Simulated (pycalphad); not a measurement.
Computed with pycalphad from the COST 507 light-alloy database (1999), at 1 atm. No gas phase is included, though pure Mg would boil below 1600 K. The data set is of 1999 and partly superseded. Diffusion is slow at the low end, where real alloys seldom reach equilibrium.

Molar enthalpy of Mg-2.876Li-15.34Al (wt.%) in equilibrium (SER reference):

```
T (K)  H (kJ/mol)                      phases
-----  ----------  --------------------------
1600        46.13                      LIQUID
1500        42.78                      LIQUID
1400        39.43                      LIQUID
1300        36.08                      LIQUID
1200        32.73                      LIQUID
1100        29.39                      LIQUID
1000        26.05                      LIQUID
900         22.71                      LIQUID
850         21.09                      LIQUID
800         17.64             LIQUID + HCP_A3
700         11.87             HCP_A3 + LIQUID
650          8.04               HCP_A3 + ALLI
600          5.72               HCP_A3 + ALLI
500          1.85  HCP_A3 + ALLI + ALMG_GAMMA
400         -1.30  HCP_A3 + ALLI + ALMG_GAMMA
```

Cooling from 850 K to 650 K, across the freezing range, releases 13.0 kJ/mol, or 567 J/g. The slope is 32 J/(mol K) in the liquid and 46 J/(mol K) just below the solidus, where it includes any heat of precipitation. Liquidus 825 K, solidus 670 K. Changes were sought between steps of 50 K, so a narrower field can be missed.

Database names, with the compositions (at.%) that they take in these runs: ALLI: Al 50 Li 49 Mg 0-2; ALMG_GAMMA: Mg 59 Al 41. HCP_A3 is hcp.
